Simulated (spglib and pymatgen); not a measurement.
CrSbO₄ in Cmmm

Space group Cmmm (No. 65); a = 6.3972 Å, b = 6.5550 Å, c = 3.0834 Å, α = β = γ = 90.00°

```csv
atom,site,symmetry,x,y,z
Cr,2a,mmm,0.0000,0.0000,0.0000
Sb,2c,mmm,0.0000,0.5000,0.5000
O,4h,2mm,0.3055,0.5000,0.5000
O,4i,m2m,0.0000,0.3046,0.0000
```

Q: Describe the stacking of atomic layers parallel to (001) and the surface mesh of an ideal cut.

A: Surface mesh 4.580 Å × 4.580 Å, angle 91.4°, area 20.97 Å². The stacking repeats (up to a lateral shift) every 3.083 Å. Layers (atoms within 0.1 Å grouped), per mesh:

```csv
layer,height (Å),atoms,formal charge,gap to next (Å)
1,0.00,Cr O2,-1,1.54
2,1.54,O2 Sb,+1,1.54
```

With formal charges Cr +3, Sb +5, O -2: every repeat unit of whole layers carries a dipole, Tasker type III (polar); the ideal cut needs charge compensation.

Structure: Materials Project mp-33857, relaxed with DFT. (spglib and pymatgen; tolerance 0.01 Å.)
